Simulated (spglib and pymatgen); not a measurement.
Space group I-42m (No. 121); a = b = 8.238 Å, c = 7.139 Å, α = β = γ = 90.00°

| atom | site | symmetry | x | y | z |
|---|---|---|---|---|---|
| K | 4c | 222. | 0.0000 | 0.5000 | 0.0000 |
| Sn | 2b | -42m | 0.0000 | 0.0000 | 0.5000 |
| Hg | 2a | -42m | 0.0000 | 0.0000 | 0.0000 |
| Se | 8i | ..m | 0.1712 | 0.1712 | 0.2694 |

### Question
Generate every atomic position in the conventional cell.

### Answer
16 atoms, in fractional coordinates:

```
atom       x       y       z
----  ------  ------  ------
K     0.0000  0.5000  0.0000
K     0.0000  0.5000  0.5000
K     0.5000  0.0000  0.0000
K     0.5000  0.0000  0.5000
Sn    0.0000  0.0000  0.5000
Sn    0.5000  0.5000  0.0000
Hg    0.0000  0.0000  0.0000
Hg    0.5000  0.5000  0.5000
Se    0.1712  0.1712  0.2694
Se    0.1712  0.8288  0.7306
Se    0.3288  0.3288  0.7694
Se    0.3288  0.6712  0.2306
Se    0.6712  0.3288  0.2306
Se    0.6712  0.6712  0.7694
Se    0.8288  0.1712  0.7306
Se    0.8288  0.8288  0.2694
```

Structure: Materials Project mp-568968, relaxed with DFT. By spglib and pymatgen, symprec 0.01 Å.
